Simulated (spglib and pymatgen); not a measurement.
```cif
data_Cr16Ga4Li4S32
_chemical_formula_sum 'Li4 Cr16 Ga4 S32'
_space_group_name_H-M_alt 'F-43m'
_space_group_IT_number 216
_space_group_name_Hall 'F -4 2 3'
_cell_length_a 10.08918
_cell_length_b 10.08918
_cell_length_c 10.08918
_cell_angle_alpha 90.000
_cell_angle_beta 90.000
_cell_angle_gamma 90.000
loop_
_atom_site_label
_atom_site_type_symbol
_atom_site_symmetry_multiplicity
_atom_site_Wyckoff_symbol
_atom_site_fract_x
_atom_site_fract_y
_atom_site_fract_z
_atom_site_occupancy
Li1 Li 4 a 0.00000 0.00000 0.00000 1
Cr1 Cr 16 e 0.62911 0.62911 0.62911 1
Ga1 Ga 4 c 0.25000 0.25000 0.25000 1
S1 S 16 e 0.86296 0.86296 0.86296 1
S2 S 16 e 0.38481 0.38481 0.38481 1
```

Q: Which lines does a powder of this crystal give with Fe Kα radiation (λ = 1.93735 Å)?

A: Simulated powder pattern, Fe Kα, λ = 1.93735 Å (kinematic, ideal powder, no thermal factors, no anomalous dispersion; the 30 strongest lines at most, above 1 %, up to 2θ = 90°):

| 2θ (°) | d (Å) | I/Imax (%) | hkl |
|---|---|---|---|
| 19.15 | 5.825 | 58 | (111) |
| 22.14 | 5.045 | 24 | (200) |
| 31.51 | 3.567 | 21 | (220) |
| 37.14 | 3.042 | 99 | (311) |
| 38.85 | 2.912 | 7.6 | (222) |
| 45.17 | 2.522 | 85 | (400) |
| 49.48 | 2.315 | 7.0 | (331) |
| 50.86 | 2.256 | 4.7 | (420) |
| 56.11 | 2.059 | 6.8 | (422) |
| 59.85 | 1.942 | 55 | (511)+(333) |
| 65.79 | 1.784 | 100 | (440) |
| 69.22 | 1.705 | 8.8 | (531) |
| 70.35 | 1.682 | 4.4 | (442)+(600) |
| 74.78 | 1.595 | 2.1 | (620) |
| 78.04 | 1.539 | 11 | (533) |
| 79.12 | 1.521 | 2.3 | (622) |
| 83.39 | 1.456 | 16 | (444) |
| 86.57 | 1.413 | 8.2 | (551)+(711) |
| 87.63 | 1.399 | 4.2 | (640) |

The structure is the DFT-relaxed one (GGA, GGA+U or r2SCAN) of Materials Project entry mp-1211167. By spglib and pymatgen, symprec 0.01 Å.
